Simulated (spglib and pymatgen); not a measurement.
A powder of TiZnO₃ is trigonal.

Simulated powder pattern, Co Kα, λ = 1.79026 Å (kinematic, ideal powder, no thermal factors, no anomalous dispersion; the 18 strongest lines at most, above 1 %, up to 2θ = 90°):

| 2θ (°) | I/Imax (%) |
|---|---|
| 21.98 | 1.7 |
| 24.40 | 4.3 |
| 27.57 | 20 |
| 37.86 | 100 |
| 40.86 | 68 |
| 46.87 | 21 |
| 48.16 | 3.0 |
| 56.92 | 37 |
| 58.47 | 2.1 |
| 62.26 | 35 |
| 66.31 | 12 |
| 66.47 | 1.8 |
| 72.41 | 33 |
| 74.39 | 29 |
| 80.90 | 4.8 |
| 83.63 | 9.7 |
| 84.15 | 2.4 |
| 88.54 | 8.4 |

### Question
What lattice and cell parameters give these lines?

### Answer
Centring R, a = b = 5.129 Å, c = 14.084 Å, α = β = 90.00°, γ = 120.00°. Lines: 21.98° (0003), 24.40° (1 0 -1 1), 27.57° (0 1 -1 2), 37.86° (1 0 -1 4), 40.86° (1 1 -2 0), 46.87° (2 -1 -1 3)+(1 1 -2 3), 48.16° (0 2 -2 1), 56.92° (0 2 -2 4), 58.47° (1 0 -1 7), 62.26° (1 1 -2 6)+(2 -1 -1 6), 66.31° (0 1 -1 8), 66.47° (1 2 -3 2)+(3 -2 -1 2), 72.41° (2 1 -3 4)+(3 -1 -2 4), 74.39° (3 0 -3 0), 80.90° (2 0 -2 8), 83.63° (1 0 -1 10), 84.15° (2 -1 -1 9)+(1 1 -2 9), 88.54° (2 2 -4 0). The structure behind the pattern has space group R-3, hexagonal axes (No. 148); the lines alone need not fix it.

Structure: Materials Project mp-14142, relaxed with DFT. Analysis: spglib and pymatgen, 0.01 Å.
